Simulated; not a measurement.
Input (PBE0/def2-QZVPP):
A basis named .json is the Basis Set Exchange file of that set.

Input for the program:
```yaml
crystal:
  periodic: [false, false, false]
  atoms:
    - {symbol: Pb, position_ang: [0.01867915, -0.00786748, 0.25330356]}
    - {symbol: F, position_ang: [0.74587560, 1.44027966, -1.17159474]}
    - {symbol: F, position_ang: [-0.91606341, -1.36859816, -1.13628212]}
basis:
  gaussian:
    orbitals: def2-QZVPP.json
hamiltonian:
  xc: {name: PBE0}
total_charge: -1
magnetization: {spin_polarized: true, initial_magnetization: 1}
```

End of the output:

```
integrals: 0.07 GiB planned
839 factors; their error is unknown
mean field: 0.99 GiB planned
mean field evaluation 1: about -10682.0971 eV, gradient 1.6e1 eV
mean field evaluation 2: about -10681.1210 eV, gradient 2.5e1 eV
mean field evaluation 4: about -10682.8489 eV, gradient 8.5e-1 eV
mean field evaluation 8: about -10682.9041 eV, gradient 3.9e-2 eV
mean field evaluation 16: about -10682.9041 eV, gradient 4.8e-5 eV
mean field -10682.90414212 eV, -392.5894860905 hartree, gradient 4.5e-5 eV, S^2 0.752775; 1 other end points of the search recorded, 0 dependent functions left out
reference -10682.90417816 eV, -392.5894874147 hartree; 21, 20 occupied and 175, 176 virtual orbitals, 839 factors
Total energy: -10682.90417816 eV, -392.5894874147 hartree
```
